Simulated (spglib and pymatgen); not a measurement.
Y4Zr3O12: a form to analyse

This cell was written in a non-standard basis with a shifted origin.

```xyz
19
Lattice="3.8390 -3.1322 -4.0023 2.8529 -1.5037 5.6918 -0.9791 -7.2206 -3.7420" Properties=species:S:1:pos:R:3 pbc="T T T"
O      2.5098    -7.2312     0.1222
O      0.9266    -8.1271    -2.5012
O      4.0299    -7.8098    -2.6125
O      1.5944    -2.9369    -0.7750
O      0.6734    -5.6379    -1.3485
O      4.0881    -3.2902     0.5559
O      2.1935    -6.2165    -4.0832
O      2.7410    -5.3169     2.1195
O      3.7767    -5.3206    -1.4599
O      2.4545    -3.1560     3.6355
O      6.0809    -4.5748     1.8373
O      4.8152    -9.6345    -0.3887
Y      1.9158    -3.1501     1.4825
Y      0.2942    -7.7971    -4.6646
Y      3.7667    -3.0770    -1.7015
Y      4.4091    -5.6507     0.7035
Zr     2.3517    -6.7239    -1.9805
Zr    -0.1726    -3.7238    -1.4812
Zr     4.8759    -9.7240    -2.4798
```

Question: What is the symmetry of this crystal? Give space group, standard cell and sites.

Answer: Triclinic, point group -1, Pearson symbol aP19; the primitive cell holds 19 atoms. Sites, in one of the equivalent choices of origin:

Space group P-1 (No. 2); a = 6.3243 Å, b = 6.3692 Å, c = 6.5420 Å, α = 99.84°, β = 98.50°, γ = 99.62°

| atom | site | symmetry | x | y | z |
|---|---|---|---|---|---|
| Y | 2i | 1 | 0.3030 | 0.1347 | 0.6093 |
| Y | 2i | 1 | 0.6125 | 0.3004 | 0.1342 |
| Zr | 1a | -1 | 0.0000 | 0.0000 | 0.0000 |
| Zr | 2i | 1 | 0.1511 | 0.6026 | 0.3291 |
| O | 2i | 1 | 0.4136 | 0.5831 | 0.1793 |
| O | 2i | 1 | 0.1713 | 0.4300 | 0.5742 |
| O | 2i | 1 | 0.5893 | 0.1883 | 0.4347 |
| O | 2i | 1 | 0.9766 | 0.3215 | 0.1161 |
| O | 2i | 1 | 0.0785 | 0.9132 | 0.3048 |
| O | 2i | 1 | 0.3139 | 0.0666 | 0.9410 |

Structure: Materials Project mp-1216160, relaxed with DFT. (spglib and pymatgen; tolerance 0.01 Å.)
